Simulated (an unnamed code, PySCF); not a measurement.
1,1-difluoropropane (C3H6F2), SMILES FC(F)CC.

Geometry optimised at B3LYP-D3(BJ)/def2-SVP. The values are those of a single conformer.

Vertical ionisation energy (IE) and electron affinity (EA) in eV. Rows of orbital energies are one-electron estimates. Where ΔSCF, EOM or ADC give a negative EA the extra electron is unbound and the value depends on the basis.

```csv
level,IE,EA
"−ε(HOMO), −ε(LUMO), PBE0/def2-TZVP (PySCF)",9.38,-1.25
"−ε(HOMO), −ε(LUMO), PBE/def2-TZVP (PySCF)",7.70,-0.44
"ΔSCF, PBE0/def2-SVPD (unnamed code), final states of multiplicity 2 and 2",11.85,-1.81
"ΔSCF, PBE/def2-SVPD (unnamed code), final states of multiplicity 2 and 2",11.25,-1.63
```

Problem. What vertical singlet–triplet gap does ΔSCF give with PBE0/def2-SVPD (unnamed code) and with PBE/def2-SVPD (unnamed code)? (An estimate is asked for; the answer gives what the named calculation found.)

Solution. 8.84 and 8.09 eV (triplet above singlet where positive).
